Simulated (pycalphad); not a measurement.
Phase fractions of Cu-31.55Mg (at.%)

Computed with pycalphad from the COST 507 light-alloy database (1999), at 1 atm. These are 1990s assessments: newer ones move some temperatures and phases. Phase fractions are per mole of atoms. Kinetics are ignored, which matters at the lower temperatures.

```tsv
T (K)	liquid	LAVES_C15	fcc
1075	1.000	-	-
1025	0.031	0.969	-
950	-	1.000	-
900	-	0.994	0.006
850	-	0.986	0.014
800	-	0.978	0.022
750	-	0.971	0.029
700	-	0.965	0.035
650	-	0.960	0.040
600	-	0.955	0.045
550	-	0.952	0.048
500	-	0.949	0.051
450	-	0.948	0.052
400	-	0.947	0.053
350	-	0.946	0.054
```

Database names, with the compositions (at.%) that they take in these runs: LAVES_C15: Cu 67 Mg 32.
